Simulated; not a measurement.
Input file for the program: R-CCSD(T)/aug-cc-pV(D+d)Z on PH3 (SMILES P) with ghost functions, monomers drawn apart or pushed together. Files ending in .json are basis or fitting sets from the Basis Set Exchange.

Input for the program:
```yaml
crystal:
  periodic: [false, false, false]
  atoms:
    - {symbol: P, position_ang: [0.21242881, -1.01428046, 1.20216667]}
    - {symbol: H, position_ang: [-0.99159670, -0.30691906, 0.95595690]}
    - {symbol: H, position_ang: [1.00744067, 0.15961408, 1.20616193]}
    - {symbol: H, position_ang: [0.44516401, -1.28152359, -0.17060814]}
basis:
  gaussian:
    orbitals: aug-cc-pV_D+d_Z.json
    ghost_atoms:
      - {symbol: C, position_ang: [-0.58448056, 0.55068807, 5.73038671]}
      - {symbol: S, position_ang: [0.50918974, -0.75431465, 6.37915089]}
      - {symbol: H, position_ang: [-1.50906840, 0.13151360, 5.33896714]}
      - {symbol: H, position_ang: [-0.82262881, 1.19808486, 6.57261393]}
      - {symbol: H, position_ang: [-0.08618189, 1.14365988, 4.96566932]}
      - {symbol: H, position_ang: [0.62210534, -1.44550847, 5.23219067]}
magnetization: {spin_polarized: false}
correlation: {method: ccsd_t, electrons: outside_noble_gas}
scf: {lower_state_search: off}
```

Question: What total energy does the run end on?

Answer: -342.6545 hartree (reference determinant -342.4776, T1 diagnostic 0.013).

Question: How many basis functions does it have, and what does it roughly cost on one machine?

Answer: 150 functions; around 7 core-seconds (rough).
